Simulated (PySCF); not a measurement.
Gas-phase reaction: 2 BF(OH)2 + 3 F → BO + BF3.H2O + 2 HOF

Method: PySCF energies (xtb for GFN2) plus ideal-gas RRHO corrections (1 bar). † marks an energy on the PBE0/def2-TZVP geometry and frequencies; other levels use their own. CCSD(T) freezes the core. Open shells (unrestricted): F (multiplicity 2, electronic degeneracy 6), BO (multiplicity 2); the rest are closed-shell singlets. GFN2 has no spin-polarisation term. Spin-orbit splitting is ignored; it lowers the true energy and changes the entropy of F. B3LYP is the form with VWN-RPA correlation. Adducts (BF3.H2O) have no counterpoise correction, and HF, PBE, BLYP, B3LYP and PBE0 lack dispersion. BF(OH)2, BF3.H2O: computed as isolated molecules; such fragments, hydroxides, amides, oligomers or adducts are transient or little studied in the gas. CCSD(T) isn't extrapolated to the basis-set limit; its ΔH°(298 K) is 343.2 kJ in def2-SVP and 312.0 kJ in def2-TZVPP. The harmonic model lacks anharmonicity and excited electronic states, which grow with temperature; levels with a mode under 35 cm⁻¹ are left out. Internal rotation in BF(OH)2, BF3.H2O is treated as a harmonic vibration of one conformer, which makes the entropy rough.

ΔH° and ΔS° at 298 K: B3LYP/def2-TZVP† 295 kJ, -57 J/K; CCSD(T)/def2-TZVPP† 312 kJ, -57 J/K; GFN2-xTB 169 kJ, -59 J/K; HF/def2-TZVP† 724 kJ, -57 J/K.

Question: With the heat capacities included, give log10 K (1 bar) at 800, 1400, 1800, 2000, 2500 K from B3LYP/def2-TZVP†, CCSD(T)/def2-TZVPP†, GFN2-xTB, HF/def2-TZVP†.

Answer: 
```tsv
T (K)	B3LYP/def2-TZVP†	CCSD(T)/def2-TZVPP†	GFN2-xTB	HF/def2-TZVP†
800	-22.4	-23.5	-14.3	-50.4
1400	-14.5	-15.1	-9.9	-30.5
1800	-12.2	-12.7	-8.6	-24.6
2000	-11.4	-11.8	-8.2	-22.6
2500	-10.0	-10.4	-7.5	-19.0
```
